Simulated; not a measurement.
In doubt: masses and optical values from hybrid runs of this build are listed as unsure, which bears on the screening that GW takes from such a start.

Rows from a G0W0 calculation on SiO2 (Stishovite) (G0W0 on Hartree-Fock, plane waves, PAW; PAW set soft_1; 4×4×6 mesh, 105 empty bands, screening to 100 eV, PAW set soft_1 files), in eV. Spin-orbit coupling is left out.

```csv
row,k,band,start,Σx,Σc at the solution,Vxc
A,Γ,v2,3.986,-27.939,3.163,-27.925
B,Γ,c2,23.235,-6.801,-3.125,-6.816
C,Γ,v1,4.640,-28.357,3.361,-28.346
D,Γ,c1,22.650,-12.496,-3.113,-12.516
```

Work out each quasiparticle level and how far it moved.

The quasiparticle equation reads E = start + Σx + Σc(E) − Vxc.

```csv
row,E (eV),shift (eV)
A,7.136,+3.149
B,20.124,−3.111
C,7.990,+3.350
D,19.556,−3.094
```

The gap over the computed points goes from 18.01 eV to 11.57 eV.

Limits: not at the basis limit; coarse k mesh.

The run (G0W0, Hartree-Fock, SiO2, 6 atoms, k-mesh 4×4×6, cutoff 420 eV, 105 empty bands, screening cutoff 100 eV, contour deformation) took 35 s on 1 × NVIDIA H100 80GB HBM3 (shared by up to 6 runs) with 2 threads of AMD EPYC 7R13 (Zen 3), shared host.

[Paths, hosts, dates, memory and timing lines, banners, echoed tables and standing remarks are left out of the program output.]

[Logs are printed without paths, hosts, clocks, repeated set-up lines and the standing remarks that a program may print on its own settings, such as how far it seeks lower states.]

[Runs of the session that timed out or met a known fault of the program may be left out.]

[Cells called generated may have been cut or substituted from an entry of the Crystallography Open Database or the Materials Project.]

[Hosts, paths, dates, database ids (printed as entryN), source tags and the programs' standing remarks are cut or masked in the printed files.]
